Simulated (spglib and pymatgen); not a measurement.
**TiVSe4 structure problem**

Consider the following.

```yaml
crystal:
  lattice:
    - [6.06145, 0.00000, 0.00000]
    - [0.00000, 3.47195, 0.00000]
    - [-0.02519, 0.00000, 6.38129]
  atoms:
    - { symbol: Ti, position: [0.00000, 0.00000, 0.00000] }
    - { symbol: V, position: [0.50000, 0.50000, 0.00000] }
    - { symbol: Se, position: [0.66321, 0.00000, 0.23862] }
    - { symbol: Se, position: [0.33679, 0.00000, 0.76138] }
    - { symbol: Se, position: [0.16814, 0.50000, 0.24266] }
    - { symbol: Se, position: [0.83186, 0.50000, 0.75734] }
```

**Question.** What is the symmetry of this crystal? Give space group, standard cell and sites.

**Answer.** Monoclinic, point group 2/m, Pearson symbol mP6; the primitive cell holds 6 atoms. Sites, in one of the equivalent choices of origin:

Space group P2/m (No. 10); a = 6.0614 Å, b = 3.4720 Å, c = 6.3813 Å, α = 90.00°, β = 90.23°, γ = 90.00°

```json
[
 {"atom": "Ti", "site": "1a", "symmetry": "2/m", "x": "0.0000", "y": "0.0000", "z": "0.0000"},
 {"atom": "V", "site": "1e", "symmetry": "2/m", "x": "0.5000", "y": "0.5000", "z": "0.0000"},
 {"atom": "Se", "site": "2m", "symmetry": "m", "x": "0.6632", "y": "0.0000", "z": "0.2386"},
 {"atom": "Se", "site": "2n", "symmetry": "m", "x": "0.1681", "y": "0.5000", "z": "0.2427"}
]
```

Structure: Materials Project mp-1216764, relaxed with DFT. By spglib and pymatgen, symprec 0.01 Å.
